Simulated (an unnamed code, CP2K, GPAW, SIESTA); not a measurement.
**Code comparison for a (001) slab of Ti (cut from a parent of space group no. 194; 4 atoms in the cell)**

Self-consistent single point, at a second geometry (atoms moved at random). First geometry:

```yaml
crystal:
  lattice:
    - [2.93221, 0.00000, 0.00000]
    - [-1.46610, 2.53937, 0.00000]
    - [0.00000, 0.00000, 16.96130]
  atoms:
    - { symbol: Ti, position: [0.33333, 0.66667, 0.29479] }
    - { symbol: Ti, position: [0.66667, 0.33333, 0.43160] }
    - { symbol: Ti, position: [0.33333, 0.66667, 0.56841] }
    - { symbol: Ti, position: [0.66667, 0.33333, 0.70521] }
```

Second geometry:
```
Ti
1.0
    2.93221     0.00000     0.00000
   -1.46610     2.53937     0.00000
    0.00000     0.00000    16.96130
Ti
4
Direct
  0.33815   0.66422   0.29239
  0.65320   0.30463   0.42844
  0.33473   0.67993   0.57236
  0.67392   0.35121   0.70681
```

Shared settings, as the unnamed code writes them: kpoints.mp_grid.grid = 9 9 1; scf.occupations.method = gaussian; scf.occupations.width = 0.02 Ry. Potentials and cutoffs stand in the table.

```csv
code,model,ΔF from the first geometry (meV/atom),largest force (eV/Å),cutoff
GPAW,"PBE, GPAW PAW datasets PBE (gpaw-data 1.0.1)",-5.9,0.436,850 eV
unnamed code,"PBE, default PAW files",-5.7,0.455,30.9 Ry
CP2K,"PBE, GPW, TZVP-MOLOPT-SR-GTH basis, GTH-PBE potentials (GTH_POTENTIALS)",-5.8,0.437,grid 600 Ry
SIESTA,"GGA PBE, numerical atomic orbitals DZP, PseudoDojo PBE standard norm-conserving potentials (rewritten from UPF to PSML)",-4.9,0.484,grid 300 Ry
```

Size of the force on each atom (eV/Å): Sizes of forces hide their directions.

```json
[
 {"code": "GPAW", "Ti1": "0.436", "Ti2": "0.359", "Ti3": "0.274", "Ti4": "0.358"},
 {"code": "unnamed code", "Ti1": "0.455", "Ti2": "0.363", "Ti3": "0.279", "Ti4": "0.379"},
 {"code": "CP2K", "Ti1": "0.437", "Ti2": "0.365", "Ti3": "0.273", "Ti4": "0.366"},
 {"code": "SIESTA", "Ti1": "0.484", "Ti2": "0.353", "Ti3": "0.263", "Ti4": "0.403"}
]
```

On the unnamed code's run: spin polarisation is off.

The spread over the programs that give each value: ΔF from the first geometry within 1.0 meV/atom; largest force within 0.048 eV/Å.

CP2K and SIESTA use small atom-centred bases, whose incompleteness enters pressures, forces and empty levels differently from a plane-wave cutoff.

The starting cell comes from a database of computed structures (which also holds hypothetical and non-ambient phases and stackings), without a prior relaxation at this level. The slab is cut from that crystal, and its faces are unrelaxed. Its lattice was rescaled in the plane by a random factor within 2.5 % of one. For this run, on top of that: atoms moved at random.

Keys are those of the unnamed code.
